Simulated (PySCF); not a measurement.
C2H3ClO2Si, SMILES Cl[SiH]1OC=CO1.

The structure is a stationary point at B3LYP-D3(BJ)/def2-SVP. This is a generated structure with no PubChem entry under its InChIKey; it may be hypothetical.

Level of theory: B3LYP-D3(BJ)/def2-SVP (PySCF).

Frequencies are harmonic and unscaled.

```
mode  ν (cm⁻¹)  IR (km/mol)    moving atoms (share of kinetic energy)
----  --------  -----------  ----------------------------------------
1          109          0.9  C 36 %, Cl 25 %, O 16 %, H 12 %, Si 11 %
2          184          0.7          O 44 %, Cl 23 %, Si 18 %, C 10 %
3          312         16.9                           O 55 %, Cl 30 %
4          510         53.9          Si 45 %, O 29 %, C 12 %, Cl 11 %
5          550          0.0                    C 54 %, H 23 %, O 23 %
6          584         76.5                  Si 39 %, O 28 %, Cl 25 %
7          711          0.4                            H 82 %, O 14 %
8          742         49.9                            H 79 %, C 18 %
9          756         22.4                   O 39 %, Si 39 %, C 16 %
10         827         39.0                   O 47 %, H 28 %, Si 21 %
11         853          0.6                            H 71 %, C 29 %
12         871        282.9                           H 68 %, Si 23 %
13         887         75.9                    O 43 %, C 40 %, H 12 %
14        1079         77.3                    C 43 %, O 34 %, H 23 %
15        1080         96.2                    C 38 %, H 35 %, O 27 %
16        1213        162.8                    H 59 %, O 26 %, C 15 %
17        1333          8.1                            H 67 %, C 29 %
18        1675         59.2                             C 90 %, H 9 %
19        2333         86.8                                    H 96 %
20        3248          2.7                             H 92 %, C 8 %
21        3269          3.6                            H 90 %, C 10 %
```
